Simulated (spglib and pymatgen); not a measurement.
Space group P4/nmm, origin choice 1 (No. 129); a = b = 4.2102 Å, c = 9.8668 Å, α = β = γ = 90.00°

```
atom  site  symmetry       x       y       z
----  ----  --------  ------  ------  ------
Sm      2c       4mm  0.5000  0.0000  0.2555
Si      2c       4mm  0.0000  0.5000  0.1331
Si      2b      -4m2  0.5000  0.5000  0.5000
Pt      2c       4mm  0.0000  0.5000  0.3776
Pt      2a      -4m2  0.0000  0.0000  0.0000
```

In the conventional cell, repeated periodically, the Si atom at (0.0000, 0.5000, 0.1331) of the first cell is removed; no atom relaxes.

Question: Give the symmetry of the changed crystal and its independent sites.

Answer: Tetragonal, point group 4mm (order 8, from 16), Pearson symbol tP9. (No energy is implied.) Sites in one of the equivalent settings:

Space group P4mm (No. 99); a = b = 4.210 Å, c = 9.867 Å, α = β = γ = 90.00°

| atom | site | symmetry | x | y | z |
|---|---|---|---|---|---|
| Sm | 1a | 4mm | 0.0000 | 0.0000 | 0.7445 |
| Sm | 1b | 4mm | 0.5000 | 0.5000 | 0.2555 |
| Si | 1b | 4mm | 0.5000 | 0.5000 | 0.8669 |
| Si | 2c | 2mm. | 0.0000 | 0.5000 | 0.5000 |
| Pt | 1b | 4mm | 0.5000 | 0.5000 | 0.6224 |
| Pt | 1a | 4mm | 0.0000 | 0.0000 | 0.3776 |
| Pt | 2c | 2mm. | 0.0000 | 0.5000 | 0.0000 |

Coordinates from mp-10298 of the Materials Project (computed, not measured). By spglib and pymatgen, symprec 0.01 Å.
